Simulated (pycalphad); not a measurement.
Phase fractions of Al-1.75Mg-1.48Cu (at.%)

Source of the numbers: pycalphad with the COST 507 light-alloy database (1999); pressure 1 atm. The data set is of 1999 and partly superseded. Amounts are mole fractions of atoms. Diffusion is slow at the low end, where real alloys seldom reach equilibrium.

```
T (°C)  liquid    fcc  ALCU_THETA  SPHASE  TAU
------  ------  -----  ----------  ------  ---
647      1.000      -           -       -    -
607      0.172  0.828           -       -    -
567      0.025  0.975           -       -    -
467          -  1.000           -       -    -
427          -  0.986       0.014       -    -
387          -  0.970       0.012   0.018    -
347          -  0.959       0.008   0.033    -
307          -  0.951       0.004   0.044    -
267          -  0.946       0.001   0.053    -
227          -  0.943           -   0.057    -
187          -  0.942           -   0.058    -
147          -  0.941           -   0.059    -
107          -  0.941           -   0.059    -
```

Database names, with the compositions (at.%) that they take in these runs: ALCU_THETA: Al 67 Cu 33; SPHASE: Al 50 Mg 25 Cu 25; TAU: Al 49 Mg 39 Cu 11.
